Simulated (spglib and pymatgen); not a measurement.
Lu$_{2}$Ru$_{2}$O$_{7}$: a form to analyse

A powder of Lu2Ru2O7 is cubic.

Simulated powder pattern, Mo Kα, λ = 0.71073 Å (kinematic, ideal powder, no thermal factors, no anomalous dispersion; the 18 strongest lines at most, above 1 %, up to 2θ = 45°):

```
2θ (°)  I/Imax (%)
------  ----------
6.99           6.2
13.42          3.2
14.02          100
16.20           35
17.66          6.4
21.09          3.1
22.98           53
24.05          2.8
27.02           51
28.25           12
29.13          1.6
31.39          1.4
32.73          8.4
35.76           21
36.72           17
37.43          1.4
40.37           16
42.94           15
```

Task: What lattice and cell parameters give these lines?

Result: Centring F, a = 10.0900 Å, b = 10.0900 Å, c = 10.0900 Å, α = 90.00°, β = 90.00°, γ = 90.00°. Lines: 6.99° (111), 13.42° (311), 14.02° (222), 16.20° (400), 17.66° (331), 21.09° (511)+(333), 22.98° (440), 24.05° (531), 27.02° (622), 28.25° (444), 29.13° (711)+(551), 31.39° (553)+(731), 32.73° (800), 35.76° (662), 36.72° (840), 37.43° (753)+(911), 40.37° (844), 42.94° (10 2 2)+(666). The structure behind the pattern has space group Fd-3m, origin choice 1 (No. 227); the lines alone need not fix it.

The structure is the DFT-relaxed one (GGA, GGA+U or r2SCAN) of Materials Project entry mp-557903. (spglib and pymatgen; tolerance 0.01 Å.)
